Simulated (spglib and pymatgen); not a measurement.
```
Na2Zr(CuS2)2
1.0
    6.87228    -1.87023     0.00000
    6.87228     1.87023     0.00000
   -2.69319     0.00000     6.55801
Na Zr Cu S
2 1 2 4
Cartesian
  0.39681   0.00000   3.66979
 10.65455   0.00000   2.88821
  0.00000   0.00000   0.00000
  6.67261   0.00000   6.46869
  4.37876   0.00000   0.08932
  2.26474   0.00000   1.31921
  8.78663   0.00000   5.23880
  4.98490   0.00000   4.92651
  6.06647   0.00000   1.63150
```

**Question.** Compute the reciprocal basis b1, b2, b3 (a_i·b_j = 2π δ_ij).

**Answer.** rows in 1/Å:
```
 0.4571  -1.6798   0.1877
 0.4571   1.6798   0.1877
 0.0000   0.0000   0.9581
```

Zone volume 1.471 Å⁻³.

**Question.** Reduce the Γ-centred 10×10×6 Monkhorst–Pack mesh by symmetry and time reversal: how many points are left?

**Answer.** 172 of 600.

Structure: Materials Project mp-556536, relaxed with DFT. (spglib and pymatgen; tolerance 0.01 Å.)
